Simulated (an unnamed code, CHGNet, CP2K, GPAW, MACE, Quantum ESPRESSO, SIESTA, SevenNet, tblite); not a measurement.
# Running NaH9C4O7 (P-1) (84 atoms) with GPAW, part 2 of 2

How do the settings of GPAW change the result for NaH9C4O7 (P-1) (84 atoms)? A plane-wave run serves as the yardstick.

Program: GPAW 26.7.0; the method stands at each step. Banners, paths, timers and routine set-up lines are dropped from the logs unmarked, and long logs keep their key lines alone; longer cuts are marked.

So far. Step 3 (LDA, LCAO dzp, h 0.18 Å): Against the first run (40 %), the force difference from the reference is 44 %; the model has changed, so this is no error of the program alone. Step 4 (PBE, LCAO szp(dzp), h 0.18 Å): Against the first run (40 %), the force difference from the reference is 126 %, with 580 basis functions against 820: the smaller basis costs accuracy.

### Step 5. PBE, LCAO sz(dzp), h 0.18 Å

Method: Kohn-Sham DFT, PBE, PAW, atomic orbitals (sz(dzp)).

Contents of run.py:

```python
import numpy as np
from ase.io import read
from gpaw import GPAW, FermiDirac

atoms = read("structure.xyz")
atoms.calc = GPAW(
    mode="lcao",
    basis="sz(dzp)",
    h=0.18,
    xc="PBE",
    kpts={"size": (1, 1, 1), "gamma": True},
    occupations=FermiDirac(0.05),
    maxiter=200,
    symmetry={"point_group": False},
    txt="gpaw.txt",
)
energy = atoms.get_potential_energy(force_consistent=True)
forces = atoms.get_forces()
print(f"energy {energy:.6f} eV")
print("forces (eV/A)")
for i, (a, f) in enumerate(zip(atoms, forces)):
    print(f"{i:4d} {a.symbol:2s} {f[0]:10.5f} {f[1]:10.5f} {f[2]:10.5f}")
print(f"Fermi level {atoms.calc.get_fermi_level():.4f} eV")
for k in range(len(atoms.calc.get_ibz_k_points())):
    for s in range(atoms.calc.get_number_of_spins()):
        e = atoms.calc.get_eigenvalues(kpt=k, spin=s)
        n = np.searchsorted(e, atoms.calc.get_fermi_level())
        print(f"k {k} spin {s} levels about the Fermi level:", np.round(e[max(n - 6, 0):n], 4).tolist(), "|", np.round(e[n:n + 6], 4).tolist())
```

Contents of structure.xyz:

```xyz
84
Lattice="11.91200 0.00000 0.00000 -1.13193 6.29098 0.00000 -0.30376 -2.84790 10.85864" Properties=species:S:1:pos:R:3 pbc="T T T"
[... 84 atom lines left out: the same atoms as in the first run ...]
```

Command:

```console
OMP_NUM_THREADS=1 python run.py > output.txt
```

The log of the run:

```text
energy -368.272596 eV
forces (eV/A)
   0 Na    0.02576   -0.07549   -0.02183
   1 Na   -0.02126   -0.12289   -0.10654
   2 H    -0.00247    0.12755   -3.97270
   3 H    -0.05142   -0.29643    5.32019
   4 H    -3.44868   -0.15434    2.85723
   5 H     3.23544    0.16391   -2.47644
[...]
81 O    -2.34473    0.55610   -2.92923
  82 O     1.58570    4.93729   -2.85048
  83 O    -0.79911   -5.50421   -1.80325
Fermi level 0.2271 eV
k 0 spin 0 levels about the Fermi level: [-0.9768, -0.9325, -0.7772, -0.7725, -0.6689, -0.652] | [1.0779, 1.2078, 1.6205, 1.9171, 3.814, 3.9696]
```

gpaw.txt:

```text
Input parameters:
  mode=LCAO(),
  basis={'default': 'sz(dzp)'},
  h=0.18,
  kpts=MonkhorstPack(size=(1, 1, 1), gamma=True),
  maxiter=200,
  occupations=Occupations(name='fermi-dirac', width=0.05, fixmagmom=False),
[... lines left out ...]
  Fermi-Dirac:
[... lines left out ...]
convergence criteria:
- Maximum [total energy] change in last 3 cyles: 0.0005 eV / valence electron
[... lines left out ...]
Converged in 10 steps
[... lines left out ...]
  Free energy:    -368.272596
[... lines left out ...]
Fermi level: 0.227
[... lines left out ...]
|        ... |               |           |
|        181 |        10.676 |     0.000 |
Gap: 1.730 eV
Transition (v -> c):
  (s=0, k=0, n=147, [0.00, 0.00, 0.00]) -> (s=0, k=0, n=148, [0.00, 0.00, 0.00])
No difference between direct/indirect transitions
```

Hardware: 1 thread of Arm Neoverse V2, shared host.

Against the reference:

| Item | Value |
| --- | --- |
| r.m.s. force component | 3.422 eV/Å |
| r.m.s. difference of force components | 2886 meV/Å |
| longest difference of force vectors | 9965 meV/Å |
| force difference over r.m.s. force | 255 % |
| slope of forces against the reference's | 1.821 |
| correlation of force components | 0.6023 |
| gap (highest filled to lowest empty level) | 1.73 eV |
| gap difference | -1.179 eV |

This is a coarse setting, run to see what it loses.

Against the first run (40 %), the force difference from the reference is 255 %, with 240 basis functions against 820: the smaller basis costs accuracy.

### Step 6. The ladder

Differences are against the plane-wave reference, forces as r.m.s. over components; share is that over the reference's r.m.s. force, slope the least-squares factor from reference forces to these. Total energies of different programs have different zeros and aren't compared.

```csv
run,"Δ force, r.m.s. (meV/Å)",share (%),slope,Δ gap (eV),cores
reference,-,-,-,-,2
"GPAW PBE, LCAO dzp, h 0.18 Å",455,40.2,1.151,-0.0151,1
"GPAW LDA, LCAO dzp, h 0.18 Å",493,43.5,1.102,-0.0674,1
"GPAW PBE, LCAO szp(dzp), h 0.18 Å (coarse)",1431,126,1.298,-0.400,1
"GPAW PBE, LCAO sz(dzp), h 0.18 Å (coarse)",2886,255,1.821,-1.18,1
```

Rows marked coarse were listed beforehand as settings not expected to be converged; some can still land near the reference.

### Step 7. What came out

* nearest in forces: GPAW PBE, LCAO dzp, h 0.18 Å, 40 %

The PBE run in local orbitals, coarse settings apart, differs by 40 % (GPAW PBE, LCAO dzp, h 0.18 Å); basis, grid and potentials can all enter, and differences of this size make the forces unusable. Rows with another functional or a dispersion term differ by 44 % (GPAW LDA, LCAO dzp, h 0.18 Å), which mixes the change of model with differences of basis and potentials. Runs with settings chosen to be coarse differ by 126 % (GPAW PBE, LCAO szp(dzp), h 0.18 Å) to 255 % (GPAW PBE, LCAO sz(dzp), h 0.18 Å), their programs' other errors included. In GPAW PBE, LCAO dzp, h 0.18 Å the difference has nearly one length on every H (0.65 eV/Å) and points along its bond, outwards: this method prefers longer bonds, and stiff bonds to hydrogen turn a small shift into a large force. At the same functional, gaps differ from the reference's 2.91 eV by between -1.18 and -0.02 eV. These are spacings on the run's k-points, which needn't hold the band edges. With short bonds to hydrogen, sets of potentials differ among themselves by several per cent in forces even at converged cutoffs, so the reference isn't exact here either. The potentials hold different valence shells: 304 electrons in the reference, 296 in GPAW; this bears on differences. The reference's stress is far from hydrostatic: its diagonal is 4.0, 1.3, 4.5 GPa, compression counted positive. The reference's PBE has no dispersion term, which matters for the binding between molecules or layers. The published positions, changed by the recipe (random displacements or longer bonds to H), lie far from the minimum at this level of theory. The reference's pressure of 3.3 GPa belongs to a cell and atoms that aren't relaxed at this level. The electronic-structure runs sample only Γ, in a cell whose shortest periodic width is 6 Å.

[Also dropped from logs without a mark: logging warnings of Python, and SIESTA's first energy breakdown and zero terms.]

[Logs are printed without paths, hosts, clocks, repeated set-up lines and the standing remarks that a program may print on its own settings, such as how far it seeks lower states.]

[Hosts, paths, dates, database ids (printed as entryN), source tags and the programs' standing remarks are cut or masked in the printed files.]

[This study's Quantum ESPRESSO runs used version 7.5.]
